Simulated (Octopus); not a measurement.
```xyz
8

Al    -0.2294    -0.2958     0.9736
Cl    -0.6942     1.7112     1.3733
Cl     1.7416    -0.8965     1.3718
Cl    -1.7340    -1.7028     1.3732
N     -0.2302    -0.2951    -0.9941
H     -0.0193    -1.2361    -1.3485
H      0.4795     0.3574    -1.3493
H     -1.1502    -0.0072    -1.3501
```
The geometry was relaxed with LDA in Octopus (forces under 0.06 eV/Å on a finer grid). It is a stationary point with the symmetry of its GFN2-xTB start, without a frequency check.

All numbers are Octopus results at the level Sternheimer linear response, adiabatic LDA (grid spacing 0.17 Å, spheres of 4.5 Å around the atoms; Troullier-Martins for N H / PseudoDojo for Al Cl), not measurements.

**Question.** What static polarisability tensor (Å³) results?

**Answer.** 
```
12.1  0.00  0.00
0.00  12.1  0.00
0.00  0.00  10.9
```
Mean 11.7 Å³ = 79.2 bohr³.

**Question.** How does the mean change with photon energy below the first excitation?

**Answer.** 11.9 Å³ at 1.17 eV (+1.0 %); 12.2 Å³ at 2.33 eV (+4.2 %).

**Question.** And the first hyperpolarisability β∥ along the dipole moment, in atomic units (Taylor convention, β∥ = (1/5) Σᵢ (βzii + βizi + βiiz) with z along the dipole)?

**Answer.** static -170; second-harmonic generation at 1.17 eV -210. No wider box was run for it, and β converges more slowly with the radius than α.
